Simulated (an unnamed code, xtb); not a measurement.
Interaction energy of CH2O ··· Na+ (SMILES C=O and [Na+]) (charge +1). Monomers: optimised at B3LYP-D3(BJ) (def2-TZVP), held rigid. Orientation: lowest of the rigid-body minima from ten starts at GFN2-xTB (searched outside a hard wall at short contacts). Only R, the distance of the centres of mass, is varied, so the lowest point isn't the relaxed dimer. The shortest distances reach bonding range, where SAPT0 and rigid monomers are unreliable. The table gives interaction energies.

```json
[
 {"R / Å": "2.72", "A": "-114.06", "B": "-98.69", "C": "-119.59"},
 {"R / Å": "2.84", "A": "-114.02", "B": "-99.95", "C": "-117.44"},
 {"R / Å": "3.06", "A": "-105.07", "B": "-93.10", "C": "-110.63"},
 {"R / Å": "3.41", "A": "-85.60", "B": "-75.96", "C": "-97.89"},
 {"R / Å": "3.67", "A": "-72.78", "B": "-64.34", "C": "-86.98"},
 {"R / Å": "4.16", "A": "-54.62", "B": "-47.82", "C": "-66.25"},
 {"R / Å": "4.86", "A": "-38.42", "B": "-33.26", "C": "-42.93"},
 {"R / Å": "5.97", "A": "-24.53", "B": "-21.01", "C": "-23.06"},
 {"R / Å": "7.20", "A": "-16.49", "B": "-14.03", "C": "-14.38"}
]
```

Energies in kJ/mol.

Task: Which curve belongs to which method? The methods are GFN1-xTB in xtb; MP2 on RHF/aug-cc-pVQZ, frozen orbitals C 1 H 0 Na 1 O 1, counterpoise-corrected in the unnamed code; RHF/aug-cc-pVTZ, counterpoise-corrected run with the unnamed code.

Result: A is RHF/aug-cc-pVTZ; B is MP2/aug-cc-pVQZ; C is GFN1-xTB.
